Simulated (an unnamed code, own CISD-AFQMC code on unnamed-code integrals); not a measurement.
CHCl, SMILES `[CH]Cl` (singlet; the order of the spin states depends on the level) (charge 0, multiplicity 1). This singlet lies 0.24 eV below the relaxed triplet at the level composite: frozen-core CCSD(T) with HF/cc-pV5Z and the correlation energy extrapolated as X^-3 from cc-pVQZ and cc-pV5Z, plus phaseless AFQMC minus CCSD(T) in cc-pVTZ // PBE0-D3(BJ)/def2-TZVP (unnamed code), with a statistical error of ±0.01 eV; other levels give the other order.

Cartesian coordinates (Å):
```xyz
3

C     -0.2928     0.5263     0.0000
Cl     1.2439    -0.1567     0.0000
H     -0.9511    -0.3696     0.0000
```
Charge 0, multiplicity 1.

Frozen-core energies in cc-pVTZ from the unnamed code at a geometry from PBE0-D3(BJ)/def2-TZVP; the HF reference has <S^2> = 0.00 (restricted, and unstable towards unrestricted orbitals) and the T1 diagnostic is 0.021.

```json
[
 {"level": "HF", "energy (Ha)": "-497.85345"},
 {"level": "MP2", "energy (Ha)": "-498.17985"},
 {"level": "CCSD", "energy (Ha)": "-498.21146"},
 {"level": "CCSD(T)", "energy (Ha)": "-498.22799"}
]
```

Problem. Estimate the energies of CCSDT, phaseless AFQMC, CISD trial (own CISD-AFQMC code on the unnamed code integrals; ±0.34 mHa) and CCSDT(Q), and give each level's difference from CCSDT(Q).

Solution. 
```tsv
level	energy (Ha)	difference from CCSDT(Q) (mHa)
MP2	-498.17985	50.26
CCSD	-498.21146	18.65
CCSD(T)	-498.22799	2.12
CCSDT	-498.22914	0.97
phaseless AFQMC, CISD trial (own CISD-AFQMC code on the unnamed code integrals; ±0.34 mHa)	-498.22872	1.40
CCSDT(Q)	-498.23011	0.00
```
